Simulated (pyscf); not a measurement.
H₃Sn–O–SnH₃ + H₂O + H₂O → HO–SnH₃ + HO–SnH₃ + H₂O (multi-bond step; singlet surface; O–Sn, H–O, H–O broken, O–Sn, H–O, H–O formed). Structures and frequencies: ωB97X-D3(BJ)/def2-SVP in PySCF. Energies in kcal/mol from the separated reactants.

```tsv
level	barrier	reaction energy
r²SCAN/def2-TZVP	-10.5	+1.7
B3LYP-D3(BJ)/def2-TZVP	-7.2	+2.0
PBE0-D3(BJ)/def2-TZVP	-9.3	+2.1
M06-2X/def2-TZVP	-10.8	+2.3
ωB97M-D3(BJ)/def2-TZVP	-5.1	+1.5
HF/def2-TZVP	16.9	+1.7
```

On the reactant side the descent ends in a bound adduct, 19.7 kcal/mol under the separated species and 12.9 kcal/mol under the saddle at ωB97X-D3(BJ)/def2-TZVP. On the product side the descent ends in an adduct with a O–Sn contact (not fully relaxed), 23.3 kcal/mol under the separated species and 12.9 kcal/mol under the saddle at ωB97X-D3(BJ)/def2-TZVP. At r²SCAN, B3LYP-D3(BJ), PBE0-D3(BJ), M06-2X, ωB97M-D3(BJ) the saddle lies under the separated reactants, which points to a path from their complex (located at ωB97X-D3(BJ) alone). At r²SCAN, B3LYP-D3(BJ), PBE0-D3(BJ), M06-2X, ωB97M-D3(BJ) the saddle lies under the separated products, which points to a path from their complex (located at ωB97X-D3(BJ) alone), and parting the products costs more than the saddle. What is counted as broken (O–Sn) persists as a longer contact in the product adduct; parting that adduct is a step of its own. H₃Sn–O–SnH₃ lies 9.1 kcal/mol over its isomer HO–SnH₂–SnH₃ (electronic energy, ωB97M-D3(BJ)/def2-TZVP). This is the saddle that the search found; another between the same sides may lie lower. Elements past Kr carry the def2 core potentials, without spin-orbit coupling.
